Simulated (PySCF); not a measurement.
Gas-phase reaction: 4 MgF + C2F4 = 4 MgF2 + 2 C

Method: PySCF energies plus ideal-gas RRHO corrections (1 bar). 'Table' is the NASA 1993 thermochemical table (part measured, part estimated). After a fit of one offset per element over all species, the range-separated, M06-2X, PBE0/def2-QZVP and CCSD(T)/def2-TZVPP enthalpies, where run, lie to one side of the table for C2F4 (-34 kJ/mol): a fault of the table's entry, another state or a shared error of the levels is possible; this was not checked at source. † marks an energy on the PBE0/def2-TZVP geometry and frequencies. MP2 and CCSD(T) freeze the core. Open shells (unrestricted): MgF (multiplicity 2), C (multiplicity 3); the rest are closed-shell singlets. Spin-orbit splitting is ignored; it lowers the true energy and changes the entropy of C. For Mg the outer core is correlated in a valence basis, which is rough. MP2 isn't extrapolated to the basis-set limit. CCSD(T) isn't extrapolated to the basis-set limit. The table's entry may be an old estimate for MgF, C2F4, MgF2 (not checked at source).

```
level                ΔH°(298 K), kJ
-------------------  --------------
table                         132.1
CCSD(T)/def2-SVP†              86.6
CCSD(T)/def2-TZVPP†            90.8
MP2/def2-TZVPP†                 ___
PBE/def2-TZVP†                  ___
PBE0/def2-QZVP†                 ___
```

Fill in the missing entries.


- MP2/def2-TZVPP†, ΔH°(298 K), kJ: 120.8
- PBE/def2-TZVP†, ΔH°(298 K), kJ: 298.6
- PBE0/def2-QZVP†, ΔH°(298 K), kJ: 229.5
